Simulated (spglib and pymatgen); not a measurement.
Space group I-43d (No. 220); a = b = c = 10.278 Å, α = β = γ = 90.00°

```tsv
atom	site	symmetry	x	y	z
Nd	12b	-4..	0.1250	0.5000	0.2500
Bi	16c	.3.	0.1618	0.1618	0.1618
Au	12a	-4..	0.0000	0.2500	0.3750
```

Q: Generate every atomic position in the conventional cell.

A: 40 atoms, in fractional coordinates:

```json
[
 {"atom": "Nd", "x": "0.0000", "y": "0.2500", "z": "0.8750"},
 {"atom": "Nd", "x": "0.0000", "y": "0.7500", "z": "0.6250"},
 {"atom": "Nd", "x": "0.1250", "y": "0.5000", "z": "0.2500"},
 {"atom": "Nd", "x": "0.2500", "y": "0.1250", "z": "0.5000"},
 {"atom": "Nd", "x": "0.2500", "y": "0.8750", "z": "0.0000"},
 {"atom": "Nd", "x": "0.3750", "y": "0.5000", "z": "0.7500"},
 {"atom": "Nd", "x": "0.5000", "y": "0.2500", "z": "0.1250"},
 {"atom": "Nd", "x": "0.5000", "y": "0.7500", "z": "0.3750"},
 {"atom": "Nd", "x": "0.6250", "y": "0.0000", "z": "0.7500"},
 {"atom": "Nd", "x": "0.7500", "y": "0.3750", "z": "0.5000"},
 {"atom": "Nd", "x": "0.7500", "y": "0.6250", "z": "0.0000"},
 {"atom": "Nd", "x": "0.8750", "y": "0.0000", "z": "0.2500"},
 {"atom": "Bi", "x": "0.0882", "y": "0.4118", "z": "0.5882"},
 {"atom": "Bi", "x": "0.0882", "y": "0.5882", "z": "0.9118"},
 {"atom": "Bi", "x": "0.1618", "y": "0.1618", "z": "0.1618"},
 {"atom": "Bi", "x": "0.1618", "y": "0.8382", "z": "0.3382"},
 {"atom": "Bi", "x": "0.3382", "y": "0.1618", "z": "0.8382"},
 {"atom": "Bi", "x": "0.3382", "y": "0.8382", "z": "0.6618"},
 {"atom": "Bi", "x": "0.4118", "y": "0.4118", "z": "0.4118"},
 {"atom": "Bi", "x": "0.4118", "y": "0.5882", "z": "0.0882"},
 {"atom": "Bi", "x": "0.5882", "y": "0.0882", "z": "0.4118"},
 {"atom": "Bi", "x": "0.5882", "y": "0.9118", "z": "0.0882"},
 {"atom": "Bi", "x": "0.6618", "y": "0.3382", "z": "0.8382"},
 {"atom": "Bi", "x": "0.6618", "y": "0.6618", "z": "0.6618"},
 {"atom": "Bi", "x": "0.8382", "y": "0.3382", "z": "0.1618"},
 {"atom": "Bi", "x": "0.8382", "y": "0.6618", "z": "0.3382"},
 {"atom": "Bi", "x": "0.9118", "y": "0.0882", "z": "0.5882"},
 {"atom": "Bi", "x": "0.9118", "y": "0.9118", "z": "0.9118"},
 {"atom": "Au", "x": "0.0000", "y": "0.2500", "z": "0.3750"},
 {"atom": "Au", "x": "0.0000", "y": "0.7500", "z": "0.1250"},
 {"atom": "Au", "x": "0.1250", "y": "0.0000", "z": "0.7500"},
 {"atom": "Au", "x": "0.2500", "y": "0.3750", "z": "0.0000"},
 {"atom": "Au", "x": "0.2500", "y": "0.6250", "z": "0.5000"},
 {"atom": "Au", "x": "0.3750", "y": "0.0000", "z": "0.2500"},
 {"atom": "Au", "x": "0.5000", "y": "0.2500", "z": "0.6250"},
 {"atom": "Au", "x": "0.5000", "y": "0.7500", "z": "0.8750"},
 {"atom": "Au", "x": "0.6250", "y": "0.5000", "z": "0.2500"},
 {"atom": "Au", "x": "0.7500", "y": "0.1250", "z": "0.0000"},
 {"atom": "Au", "x": "0.7500", "y": "0.8750", "z": "0.5000"},
 {"atom": "Au", "x": "0.8750", "y": "0.5000", "z": "0.7500"}
]
```

Coordinates from mp-1105400 of the Materials Project (computed, not measured). Analysis: spglib and pymatgen, 0.01 Å.
